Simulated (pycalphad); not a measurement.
An equivalent pycalphad script:

```python
from pycalphad import Database, equilibrium, calculate, variables as v
import numpy as np
db = Database('COST507.tdb')
comps = ['TI', 'MN', 'VA']
phases = ['ALPHA_TIMN', 'BCC_A2', 'BETA_TIMN', 'CBCC_A12', 'CUB_A13', 'FCC_A1', 'HCP_A3', 'LAVES_C14', 'LIQUID', 'MN3TI', 'MN4TI']
eq = equilibrium(db, comps, phases, {v.X('MN'): 0.2715, v.T: np.arange(2150, 499, -50), v.P: 101325, v.N: 1}, output=['HM', 'SM'])
```

Source of the numbers: pycalphad with the COST 507 light-alloy database (1999); pressure 1 atm. These are 1990s assessments: newer ones move some temperatures and phases. Phase fractions are per mole of atoms. Kinetics are ignored, which matters at the lower temperatures.

Results at three of the temperatures:

```
T = 1850.00 K, P = 101325 Pa, N = 1 mol of atoms
G = -123066 J/mol, H = 62451 J/mol, S = 100.28 J/(mol K)  (SER reference)
chemical potentials (J/mol): Ti -116107, Mn -141740
phase             fraction      x(Ti)      x(Mn)
LIQUID              1.0000     0.7285     0.2715
```

```
T = 1650.00 K, P = 101325 Pa, N = 1 mol of atoms
G = -103526 J/mol, H = 53340 J/mol, S = 95.07 J/(mol K)  (SER reference)
chemical potentials (J/mol): Ti -97244, Mn -120380
phase             fraction      x(Ti)      x(Mn)
LIQUID              1.0000     0.7285     0.2715
```

```
T = 1150.00 K, P = 101325 Pa, N = 1 mol of atoms
G = -61360 J/mol, H = 26051 J/mol, S = 76.01 J/(mol K)  (SER reference)
chemical potentials (J/mol): Ti -57416, Mn -71941
phase             fraction      x(Ti)      x(Mn)
BCC_A2              0.8679     0.7633     0.2367
ALPHA_TIMN          0.1321     0.5000     0.5000
```

Changes of the phase set, refined by bisection:

| T (K) | phases above | phases below |
|---|---|---|
| 1580.7 | LIQUID | BCC_A2 + LIQUID |
| 1471.5 | BCC_A2 + LIQUID | BCC_A2 |
| 1330.9 | BCC_A2 | BCC_A2 + BETA_TIMN |
| 1224.0 | BCC_A2 + BETA_TIMN | ALPHA_TIMN + BCC_A2 |
| 827 ± 3 | ALPHA_TIMN + BCC_A2 | ALPHA_TIMN + HCP_A3 |

Database names, with the compositions (at.%) that they take in these runs: BETA_TIMN: Mn 52 Ti 48; ALPHA_TIMN: Ti 50 Mn 50. BCC_A2 is bcc; HCP_A3 is hcp.
